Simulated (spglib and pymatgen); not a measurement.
# K3SnHF8 in C2/c

Space group C2/c (No. 15); a = 9.0595 Å, b = 14.2636 Å, c = 6.9597 Å, α = γ = 90.00°, β = 92.40°

```json
[
 {"atom": "K", "site": "4e", "symmetry": "2", "x": "0.0000", "y": "0.6547", "z": "0.2500"},
 {"atom": "K", "site": "8f", "symmetry": "1", "x": "0.2763", "y": "0.4015", "z": "0.2791"},
 {"atom": "Sn", "site": "4e", "symmetry": "2", "x": "0.0000", "y": "0.1776", "z": "0.2500"},
 {"atom": "H", "site": "4b", "symmetry": "-1", "x": "0.0000", "y": "0.5000", "z": "0.0000"},
 {"atom": "F", "site": "8f", "symmetry": "1", "x": "0.2180", "y": "0.1810", "z": "0.3127"},
 {"atom": "F", "site": "8f", "symmetry": "1", "x": "0.3780", "y": "0.0193", "z": "0.0155"},
 {"atom": "F", "site": "4e", "symmetry": "2", "x": "0.0000", "y": "0.0371", "z": "0.2500"},
 {"atom": "F", "site": "4e", "symmetry": "2", "x": "0.0000", "y": "0.3183", "z": "0.2500"},
 {"atom": "F", "site": "8f", "symmetry": "1", "x": "0.4651", "y": "0.3201", "z": "0.0345"}
]
```

Task: How many optical modes are there at Γ, of which symmetry, and which show in IR and Raman spectra?

Result: Point group 2/m, 26 atoms in the primitive cell, 78 modes. Γ = 16Ag + 20Bg + 19Au + 23Bu. Acoustic: Au + 2Bu. IR active: 18Au + 21Bu. Raman active: 16Ag + 20Bg. Silent: none. (Labels as in phonopy's character tables, standard setting.)

Coordinates from mp-696683 of the Materials Project (computed, not measured). Analysis: spglib and pymatgen, 0.01 Å.
